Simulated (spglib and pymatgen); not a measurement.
Space group P6₃/mmc (No. 194); a = b = 5.1637 Å, c = 4.2183 Å, α = β = 90.00°, γ = 120.00°

```json
[
 {"atom": "Ga", "site": "2d", "symmetry": "-6m2", "x": "0.6667", "y": "0.3333", "z": "0.2500"},
 {"atom": "Fe", "site": "6h", "symmetry": "mm2", "x": "0.1597", "y": "0.3194", "z": "0.2500"}
]
```

Q: Expand the sites to the full conventional cell.

A: 8 atoms, in fractional coordinates:

```
atom       x       y       z
----  ------  ------  ------
Ga    0.3333  0.6667  0.7500
Ga    0.6667  0.3333  0.2500
Fe    0.1597  0.3194  0.2500
Fe    0.1597  0.8403  0.2500
Fe    0.3194  0.1597  0.7500
Fe    0.6806  0.8403  0.2500
Fe    0.8403  0.1597  0.7500
Fe    0.8403  0.6806  0.7500
```

Coordinates from mp-1078766 of the Materials Project (computed, not measured). By spglib and pymatgen, symprec 0.01 Å.
